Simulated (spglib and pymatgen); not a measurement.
A powder of Sn2Ru is tetragonal.

Simulated powder pattern, Mo Kα, λ = 0.71073 Å (kinematic, ideal powder, no thermal factors, no anomalous dispersion; the 18 strongest lines at most, above 1 %, up to 2θ = 45°):

```tsv
2θ (°)	I/Imax (%)
14.14	9.4
15.96	100
16.80	38
18.11	13
19.10	42
20.27	41
25.73	26
27.48	18
28.50	8.5
28.81	7.7
29.47	15
30.88	26
34.25	8.8
35.23	15
35.62	11
38.77	6.9
41.21	6.5
43.77	6.2
```

Problem. Index the lines and give the lattice centring and cell parameters.

Solution. Centring I, a = 6.3874 Å, b = 6.3874 Å, c = 5.7742 Å, α = 90.00°, β = 90.00°, γ = 90.00°. Lines: 14.14° (002), 15.96° (211), 16.80° (112), 18.11° (220), 19.10° (202), 20.27° (310), 25.73° (213), 27.48° (411), 28.50° (004), 28.81° (420), 29.47° (402), 30.88° (332), 34.25° (413), 35.23° (314), 35.62° (521), 38.77° (215), 41.21° (523), 43.77° (622). The structure behind the pattern has space group I4/mcm (No. 140); the lines alone need not fix it.

Structure: Materials Project mp-510219, relaxed with DFT. Analysis: spglib and pymatgen, 0.01 Å.
